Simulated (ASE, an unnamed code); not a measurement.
# Structural relaxation of Al2P3H3O9 (P6_3/m) (136 atoms)

Wanted: the relaxed structure of Al2P3H3O9 (P6_3/m) (136 atoms) and its electronic structure.

Main program and level: unnamed code; Kohn-Sham DFT, RPBE+D4, PAW (set soft_2), plane waves.

## 1. The starting structure

The cell holds 136 atoms: 16 Al, 24 H, 24 P and 72 O. Cell: a = 15.716 Å, b = 15.716 Å, c = 7.086 Å, α = 90.0°, β = 90.0°, γ = 120.0°. It derives from Al2P3H3O9 (P6_3/m), repeated 2×2×1. Al2P3H3O9, space group P6_3/m, structure from the Crystallography Open Database, 2 x 2 x 1 conventional cells; every coordinate displaced by a Gaussian of 0.03 Å.

## 2. Single point at the start

The forces at the start show how far the geometry lies from a minimum of this functional.

input.yaml

```yaml
crystal:
  lattice:
    - [15.716, 0.0, 0.0]
    - [-7.858, 13.61046, 0.0]
    - [0.0, 0.0, 7.086]
  atoms:
    - { symbol: Al, position: [0.16892, 0.33339, 0.94855] }
    - { symbol: Al, position: [0.33376, 0.16707, 0.4415] }
    - { symbol: Al, position: [0.32902, 0.16325, 0.05984] }
    - { symbol: Al, position: [0.16588, 0.33363, 0.54739] }
    [... 126 atom lines left out ...]
    - { symbol: O, position: [0.93079, 0.74181, 0.25015] }
    - { symbol: O, position: [0.75677, 0.69039, 0.23967] }
    - { symbol: O, position: [0.80777, 0.56772, 0.25285] }
    - { symbol: O, position: [0.56781, 0.75987, 0.74754] }
    - { symbol: O, position: [0.74074, 0.80737, 0.74704] }
    - { symbol: O, position: [0.69172, 0.93351, 0.74179] }
kpoints:
  mp_grid: { grid: [1, 1, 2] }
hamiltonian:
  xc: rpbe
  dispersion: d4
scf:
  occupations: { method: gaussian, width: 0.05 }
output:
  forces: true
  stress: true
  populations: true
  dos:
    method: { smearing: { sigma: 0.15 } }
    de: 0.1
    projected: { site_lists: { Al: [Al], H: [H], O: [O], P: [P] } }
  eigenvalues: true
```

Started as:

```bash
dft run input.yaml --threads 4 --pin off --max-ram 8192MiB --backend cpu --events-out ev --progress --plain --runs-dir out
```

The job ended after 2.4 min (4 threads of Arm Neoverse N1, shared host; peak memory 6.1 GiB).

The run gave:

```
free energy                                      : -68358.8505 eV
free energy per atom                             : -502.6386 eV/atom
SCF cycles                                       : 9
pressure                                         : 7.948 GPa
r.m.s. force component                           : 1.927 eV/Å
longest force                                    : 10.29 eV/Å
Fermi energy                                     : 6.201 eV
gap (highest filled to lowest empty level) : 6.382 eV
spilling of the projection                       : 0.01684
```

The r.m.s. force component of 1.9 eV/Å and the pressure of 7.9 GPa set the starting point.

Neighbours are counted within 1.98 Å (O-P), 2.43 Å (O-Al), 1.73 Å (H-P).

Length of the force by element and coordination:

| element | coordination | atoms | mean length of the force (eV/Å) | spread | least | most |
| --- | --- | --- | --- | --- | --- | --- |
| Al | all | 16 | 1.28 | 0.585 | 0.524 | 2.55 |
| H | all | 24 | 4.19 | 1.82 | 1.54 | 8.12 |
| O | all | 72 | 1.54 | 1.28 | 0.0931 | 5.49 |
| O | 2 | 48 | 1.71 | 1.36 | 0.172 | 5.49 |
| O | 3 | 24 | 1.21 | 1.01 | 0.0931 | 4.53 |
| P | all | 24 | 4.89 | 2.23 | 1.20 | 10.3 |

## 3. Cell and atoms relaxed

The cell is relaxed with the atoms, since the starting lattice needn't suit this functional.

input.yaml, the sections that differ from step 2:

```yaml
output:
  forces: true
relax:
  f_tol: 0.03
  max_steps: 200
  cell: {}
# crystal, kpoints, hamiltonian, scf: as in step 2
```

Wall time 13 min (4 threads); peak memory 6.2 GiB; 49 min of CPU time.

Step by step:

| step | energy less that of the first step (eV) | largest force component (eV/Å) | pressure (GPa) | volume (Å³) |
| --- | --- | --- | --- | --- |
| 1 | 0.0000 | 9.9396 | 7.95 | 1515.71 |
| 2 | -8.0383 | 4.2436 | 3.47 | 1513.35 |
| 3 | -10.6295 | 1.1537 | -1.15 | 1507.90 |
| 4 | -11.1798 | 0.2790 | 0.15 | 1489.86 |
| 5 | -11.2508 | 0.1755 | -0.16 | 1488.78 |
| 6 | -11.3010 | 0.0102 | 0.02 | 1481.01 |
| 7 | -11.3020 | 0.0048 | 0.01 | 1480.90 |
| 8 | -11.1950 | 0.0045 | -0.12 | 1480.90 |
| 9 | -11.2169 | 0.0098 | 0.00 | 1475.42 |
| 10 | -11.2043 | 0.0098 | -0.01 | 1475.42 |

```csv
cell as run,before,after,change
a (Å),15.716,15.451,-1.7 %
b (Å),15.716,15.451,-1.7 %
c (Å),7.086,7.136,+0.7 %
volume (Å³/atom),11.14,10.85,-2.7 %
```

The atoms that moved most (Å, as changes of fractional coordinates times the final cell):

| atom | dx | dy | dz | length |
| --- | --- | --- | --- | --- |
| H39 | 0.031 | -0.238 | -0.002 | 0.240 |
| H5 | 0.068 | -0.223 | 0.025 | 0.235 |
| H40 | 0.181 | 0.125 | -0.048 | 0.225 |
| H43 | -0.180 | -0.126 | -0.015 | 0.221 |
| H78 | 0.189 | -0.079 | 0.080 | 0.220 |
| H74 | 0.114 | 0.181 | 0.011 | 0.214 |
| H110 | -0.027 | 0.209 | -0.010 | 0.211 |
| H111 | -0.119 | -0.174 | -0.009 | 0.211 |

The relaxation changed the energy by -82.4 meV/atom, and atoms moved by 0.13 Å r.m.s., 0.24 Å at most.

## 4. Distances and neighbours after relaxation

Bonds before and after, by the cutoffs listed below:

```csv
pair,bonds before,bonds after,mean before (Å),mean after (Å),spread before (Å),spread after (Å)
O-P,72,72,1.530,1.538,0.040,0.020
O-Al,96,96,1.889,1.905,0.090,0.076
H-P,24,24,1.271,1.398,0.043,0.000
```

Density 2.65 g/cm³, 10.85 Å³ an atom.

Pair distribution functions g(r), in bins of 0.2 Å:

| r (Å) | total | O-O | O-H | O-P | O-Al | H-H | H-P |
| --- | --- | --- | --- | --- | --- | --- | --- |
| 1.30 | 0.81 | 0.00 | 0.00 | 0.00 | 0.00 | 0.00 | 12.95 |
| 1.50 | 1.93 | 0.00 | 0.00 | 10.30 | 0.00 | 0.00 | 0.00 |
| 1.70 | 0.00 | 0.00 | 0.00 | 0.00 | 0.00 | 0.00 | 0.00 |
| 1.90 | 1.70 | 0.00 | 0.00 | 0.00 | 13.60 | 0.00 | 0.00 |
| 2.10 | 0.00 | 0.00 | 0.00 | 0.00 | 0.00 | 0.00 | 0.00 |
| 2.30 | 1.14 | 0.00 | 4.46 | 0.00 | 0.00 | 9.90 | 0.00 |
| 2.50 | 0.97 | 3.45 | 0.00 | 0.00 | 0.00 | 0.00 | 0.00 |
| 2.70 | 1.28 | 4.34 | 0.00 | 0.00 | 0.00 | 0.00 | 0.00 |
| 2.90 | 0.34 | 0.00 | 1.84 | 0.00 | 0.00 | 0.00 | 0.00 |
| 3.10 | 1.09 | 1.15 | 0.00 | 1.67 | 0.00 | 0.00 | 2.50 |
| 3.30 | 0.69 | 0.00 | 2.15 | 0.00 | 0.00 | 0.00 | 0.00 |
| 3.50 | 1.25 | 1.38 | 0.00 | 2.04 | 1.92 | 0.00 | 0.00 |
| 3.70 | 1.19 | 1.52 | 0.00 | 1.18 | 1.72 | 6.85 | 1.86 |
| 3.90 | 1.00 | 0.00 | 1.03 | 2.69 | 1.67 | 0.00 | 0.00 |
| 4.10 | 0.93 | 0.34 | 0.00 | 1.49 | 1.51 | 0.00 | 3.02 |
| 4.30 | 0.89 | 0.00 | 1.78 | 0.92 | 1.37 | 2.56 | 0.00 |
| 4.50 | 1.39 | 1.31 | 1.20 | 0.80 | 1.22 | 0.00 | 3.67 |
| 4.70 | 1.37 | 1.73 | 4.03 | 0.36 | 0.00 | 0.00 | 1.07 |
| 4.90 | 0.64 | 0.93 | 1.35 | 0.00 | 0.00 | 0.00 | 0.00 |
| 5.10 | 1.25 | 1.68 | 0.61 | 1.27 | 0.97 | 0.00 | 0.00 |
| 5.30 | 0.93 | 0.96 | 0.59 | 1.48 | 0.00 | 0.00 | 4.39 |
| 5.50 | 0.65 | 0.72 | 0.27 | 1.07 | 0.80 | 0.00 | 0.00 |
| 5.70 | 0.80 | 1.34 | 0.00 | 0.51 | 0.74 | 1.50 | 0.00 |
| 5.90 | 1.19 | 0.48 | 0.95 | 2.56 | 2.12 | 0.00 | 0.69 |
| 6.10 | 0.82 | 0.00 | 2.18 | 0.21 | 1.31 | 1.28 | 0.00 |
| 6.30 | 1.08 | 1.52 | 1.85 | 0.41 | 0.62 | 1.23 | 0.00 |
| 6.50 | 0.86 | 0.25 | 0.96 | 1.14 | 1.73 | 0.00 | 1.73 |
| 6.70 | 1.12 | 1.93 | 1.09 | 0.37 | 0.55 | 0.00 | 0.55 |

Bonds by pair of elements; cutoffs follow the first minimum of g(r), held within bounds set by covalent radii, and pairs that aren't listed don't count as bonded:

| pair A-B | cutoff (Å) | bonds | mean length (Å) | spread (Å) | shortest (Å) | B about A | A about B |
| --- | --- | --- | --- | --- | --- | --- | --- |
| O-P | 1.98 | 72 | 1.54 | 0.02 | 1.52 | 1 | 3 |
| O-Al | 2.38 | 96 | 1.91 | 0.076 | 1.83 | 1.33 | 6 |
| H-P | 1.73 | 24 | 1.40 | 0 | 1.40 | 1 | 1 |

How many atoms have how many bonded neighbours:

```
element  mean   1   2   3   4   6
     Al     6   0   0   0   0  16
      H     1  24   0   0   0   0
      O  2.33   0  48  24   0   0
      P     4   0   0   0  24   0
```

Bond angles, per cent of each kind in bins of 5°:

| angle (°) | O-Al-O | Al-O-P | H-P-O | O-P-O | Al-O-Al |
| --- | --- | --- | --- | --- | --- |
| 75–80 | 20.0 | 0.0 | 0.0 | 0.0 | 0.0 |
| 80–85 | 0.0 | 0.0 | 0.0 | 0.0 | 0.0 |
| 85–90 | 0.0 | 0.0 | 0.0 | 0.0 | 100.0 |
| 90–95 | 40.0 | 0.0 | 0.0 | 0.0 | 0.0 |
| 95–100 | 20.0 | 0.0 | 0.0 | 0.0 | 0.0 |
| 100–105 | 0.0 | 0.0 | 0.0 | 0.0 | 0.0 |
| 105–110 | 0.0 | 0.0 | 100.0 | 0.0 | 0.0 |
| 110–115 | 0.0 | 0.0 | 0.0 | 100.0 | 0.0 |
| 115–120 | 0.0 | 0.0 | 0.0 | 0.0 | 0.0 |
| 120–125 | 0.0 | 0.0 | 0.0 | 0.0 | 0.0 |
| 125–130 | 0.0 | 50.0 | 0.0 | 0.0 | 0.0 |
| 130–135 | 0.0 | 0.0 | 0.0 | 0.0 | 0.0 |
| 135–140 | 0.0 | 0.0 | 0.0 | 0.0 | 0.0 |
| 140–145 | 0.0 | 50.0 | 0.0 | 0.0 | 0.0 |
| 145–150 | 0.0 | 0.0 | 0.0 | 0.0 | 0.0 |
| 150–155 | 0.0 | 0.0 | 0.0 | 0.0 | 0.0 |
| 155–160 | 0.0 | 0.0 | 0.0 | 0.0 | 0.0 |
| 160–165 | 20.0 | 0.0 | 0.0 | 0.0 | 0.0 |

Bond angles (no mean is given where the spread exceeds 20°):

```
  angle  count  mean (°)  spread (°)
 O-Al-O    240         -           -
 Al-O-P     96       135         5.8
  H-P-O     72       107         0.2
  O-P-O     72       112         1.8
Al-O-Al     24        89           0
```

Bond length by coordination (bonds to H left out):

```csv
element,coordination,atoms,mean bond length (Å)
O,2,48,1.68
O,3,24,1.84
```

Rings of the network by King's shortest-path rule, up to 12 atoms, one path for each pair of neighbours; H, halogens, alkali and alkaline-earth atoms are left out, and the last column divides by all other atoms, bonded or not:

```csv
ring size (atoms),rings,per network atom
4,24,0.214
8,48,0.429
10,96,0.857
```

By these cutoffs all Al atoms have 6, all H atoms have 1, 67 % of O atoms have 2 and all P atoms have 4 bonded neighbours. Rings of 10 atoms are the most common (57 % of those counted); sizes run from 4 to 10.

## 5. Single point at the relaxed geometry

One more single point at the end of the walk gives the fuller output and checks the residual forces.

input.yaml

```yaml
crystal:
  lattice:
    - [15.45064, -0.00025, -0.00017]
    - [-7.72553, 13.38145, -4.0e-05]
    - [-8.0e-05, -7.0e-05, 7.13626]
  atoms:
    - { symbol: Al, position: [0.1664, 0.33314, 0.94428] }
    - { symbol: Al, position: [0.33313, 0.16657, 0.44426] }
    - { symbol: Al, position: [0.33313, 0.16658, 0.05505] }
    - { symbol: Al, position: [0.16639, 0.33313, 0.55506] }
    [... 126 atom lines left out ...]
    - { symbol: O, position: [0.93603, 0.73813, 0.24968] }
    - { symbol: O, position: [0.76152, 0.69801, 0.24967] }
    - { symbol: O, position: [0.80165, 0.56365, 0.24966] }
    - { symbol: O, position: [0.56338, 0.76163, 0.74965] }
    - { symbol: O, position: [0.73789, 0.80176, 0.74966] }
    - { symbol: O, position: [0.69777, 0.93613, 0.74969] }
kpoints:
  mp_grid: { grid: [1, 1, 2] }
hamiltonian:
  xc: rpbe
  dispersion: d4
scf:
  occupations: { method: gaussian, width: 0.05 }
output:
  forces: true
  stress: true
  populations: intrinsic
  dos:
    method: { smearing: { sigma: 0.15 } }
    de: 0.1
    projected: { site_lists: { Al: [Al], H: [H], O: [O], P: [P] } }
  eigenvalues: true
  write_density: true
  write_potential: true
  volumetric_format: npy
```

Wall time 2.5 min (4 threads); peak memory 5.9 GiB.

The run gave:

* free energy: -68370.0547 eV
* free energy per atom: -502.7210 eV/atom
* SCF cycles: 8
* pressure: -0.01369 GPa
* r.m.s. force component: 0.00304 eV/Å
* longest force: 0.0141 eV/Å
* Fermi energy: 6.424 eV
* gap (highest filled to lowest empty level): 6.511 eV

Intrinsic-atomic-orbital charges by element and coordination:

```csv
element,coordination,atoms,mean charge (e),spread,least,most
Al,all,16,1.28,0,1.28,1.28
H,all,24,-0.111,0,-0.111,-0.111
O,all,72,-0.891,0.0116,-0.899,-0.875
O,2,48,-0.899,0,-0.899,-0.899
O,3,24,-0.875,0,-0.875,-0.875
P,all,24,1.93,0,1.93,1.93
```

Density of states as counts of states in windows of 1 eV (from the Fermi level), total and the larger projections:

| from (eV) | to (eV) | total | O p | P p | H s | O s |
| --- | --- | --- | --- | --- | --- | --- |
| -14 | -13 | 0.3 | 0.2 | 0.0 | 0.0 | 0.0 |
| -13 | -12 | 18.2 | 9.5 | 0.6 | 1.1 | 1.8 |
| -12 | -11 | 29.1 | 12.2 | 1.6 | 3.2 | 4.6 |
| -11 | -10 | 12.6 | 8.0 | 1.8 | 0.6 | 0.4 |
| -10 | -9 | 25.6 | 16.5 | 4.3 | 1.2 | 0.6 |
| -9 | -8 | 71.8 | 45.4 | 14.6 | 4.0 | 2.8 |
| -8 | -7 | 35.4 | 21.4 | 8.1 | 2.8 | 1.8 |
| -7 | -6 | 49.7 | 40.0 | 1.8 | 1.8 | 1.9 |
| -6 | -5 | 60.9 | 53.6 | 1.3 | 2.2 | 0.9 |
| -5 | -4 | 115.6 | 102.9 | 1.5 | 5.8 | 1.3 |
| -4 | -3 | 60.7 | 55.9 | 0.6 | 2.5 | 0.2 |
| -3 | 3 | 0.0 | 0.0 | 0.0 | 0.0 | 0.0 |
| 3 | 4 | 13.9 | 1.2 | 3.1 | 3.0 | 0.8 |
| 4 | 5 | 49.2 | 5.7 | 16.2 | 3.5 | 5.1 |

Between -24 and -14 eV lie 144 more states.

The levels nearest the highest filled one (over half full), pooled over k-points and spins:

| level less the highest filled one (eV) | occupation |
| --- | --- |
| -0.136 | 2 |
| -0.135 | 2 |
| -0.0516 | 2 |
| -0.051 | 2 |
| -0.0507 | 2 |
| 0 | 2 |
| 6.51 | 0 |
| 6.79 | 0 |
| 6.79 | 0 |
| 6.79 | 0 |
| 6.79 | 0 |
| 6.79 | 0 |

Mean intrinsic-atomic-orbital charges: Al +1.28, H -0.11, O -0.89, P +1.93 e. The largest share in the top eV of filled states is O p (92 % of the projected weight), and in the lowest eV of empty states P p (35 % of the projected weight).

## 6. Summary of results

```
energy change in the relaxation                  : -82.38 meV/atom
r.m.s. displacement                              : 0.127 Å
largest displacement                             : 0.24 Å
free energy per atom                             : -502.7210 eV/atom
density                                          : 2.646 g/cm³
pressure                                         : -0.01369 GPa
r.m.s. force component                           : 0.00304 eV/Å
gap (highest filled to lowest empty level) : 6.511 eV
wall time of the 3 DFT runs                      : 17 min
```

**Reading.** Relaxation lowers the energy by 82.4 meV/atom and moves atoms by 0.13 Å r.m.s.; the r.m.s. force component goes from 1.9 to 0.0030 eV/Å, the pressure goes from 7.9 to -0.014 GPa, and the gap from 6.38 to 6.51 eV. Displacements are taken in the final cell, so they leave out its strain. By the final cutoffs no bond was broken or made. The cell shrank by 2.7 % in volume. From the first step to the last the energy fell by 11.204 eV, and the largest move was 0.24 Å (H39). Judged within 0.08 Å, the space group went from P1 to P6_3/m. The H-P bonds change most in mean length: from 1.271 Å (spread 0.043) to 1.398 Å (spread 0.000). By these cutoffs all Al atoms have 6, all H atoms have 1, 67 % of O atoms have 2 and all P atoms have 4 bonded neighbours. The highest filled and lowest empty levels differ by 6.51 eV on the run's k-points; the mesh holds the band edges only if they fold onto it, so the gap at this level can be narrower or closed, while semilocal functionals tend to narrow gaps against experiment.

Caveats: Forces of over 1 eV/Å at the start, largest on P, show that the listed positions lie far from a minimum at this level.

[Logs are printed without paths, hosts, clocks, repeated set-up lines and the standing remarks that a program may print on its own settings, such as how far it seeks lower states.]

[Hosts, paths, dates, database ids (printed as entryN), source tags and the programs' standing remarks are cut or masked in the printed files.]
